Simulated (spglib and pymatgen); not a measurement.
```cif
data_Ga2Pt6
_chemical_formula_sum 'Ga2 Pt6'
_space_group_name_H-M_alt 'P4/mbm'
_space_group_IT_number 127
_space_group_name_Hall '-P 4 2ab'
_cell_length_a 5.58585
_cell_length_b 5.58585
_cell_length_c 3.93755
_cell_angle_alpha 90.000
_cell_angle_beta 90.000
_cell_angle_gamma 90.000
loop_
_atom_site_label
_atom_site_type_symbol
_atom_site_symmetry_multiplicity
_atom_site_Wyckoff_symbol
_atom_site_fract_x
_atom_site_fract_y
_atom_site_fract_z
_atom_site_occupancy
Ga1 Ga 2 c 0.00000 0.50000 0.50000 1
Pt1 Pt 4 g 0.26255 0.23745 0.00000 1
Pt2 Pt 2 b 0.50000 0.50000 0.50000 1
```

Problem. Compute the powder pattern for Co Kα radiation (λ = 1.79026 Å).

Solution. Simulated powder pattern, Co Kα, λ = 1.79026 Å (kinematic, ideal powder, no thermal factors, no anomalous dispersion; the 30 strongest lines at most, above 1 %, up to 2θ = 90°):

```tsv
2θ (°)	d (Å)	I/Imax (%)	hkl
26.20	3.950	7.0	(110)
26.28	3.938	3.6	(001)
37.39	2.793	2.8	(200)
37.45	2.789	6.4	(111)
42.00	2.498	1.1	(210)
46.27	2.278	100	(201)
50.22	2.109	1.4	(211)
53.91	1.975	32	(220)
54.09	1.969	16	(002)
60.90	1.766	1.8	(310)
60.94	1.765	1.4	(221)
61.06	1.762	1.6	(112)
67.48	1.612	2.2	(311)
67.60	1.609	1.1	(202)
79.73	1.396	11	(400)
79.88	1.394	22	(222)
85.82	1.315	1.6	(312)
88.65	1.281	1.2	(411)
```

The structure is the DFT-relaxed one (GGA, GGA+U or r2SCAN) of Materials Project entry mp-1078666. Analysis: spglib and pymatgen, 0.01 Å.
